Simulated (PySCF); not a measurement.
Gas-phase reaction: 2 CH2Cl2 = Cl2 + C2H2 (acetylene) + 2 HCl

Energies from PySCF, thermal terms from the rigid-rotor harmonic-oscillator model, ideal gas at 1 bar. The comparison is the NASA 1993 polynomial table, which mixes measured and estimated data. † marks an energy on the PBE0/def2-TZVP geometry and frequencies; other levels use their own. 6-31G* has spherical d functions here. All species are closed-shell singlets. B3LYP is the form with VWN-RPA correlation. The harmonic model lacks anharmonicity and excited electronic states, which grow with temperature; levels with a mode under 35 cm⁻¹ are left out.

```
level               ΔH°(298 K), kJ  minus table  ΔG°(2500 K), kJ
------------------  --------------  -----------  ---------------
table                        234.4            -           -435.6
B3LYP/6-31G*                 298.1         63.7           -374.4
BLYP/def2-TZVP†              198.9        -35.5           -466.6
HF/6-31G*                    278.6         44.2           -392.8
PBE0/def2-QZVP†              268.6         34.2           -396.9
PBE0/def2-SVP†               295.7         61.3           -369.7
ωB97X-V/def2-TZVP†           273.8         39.4           -391.6
```
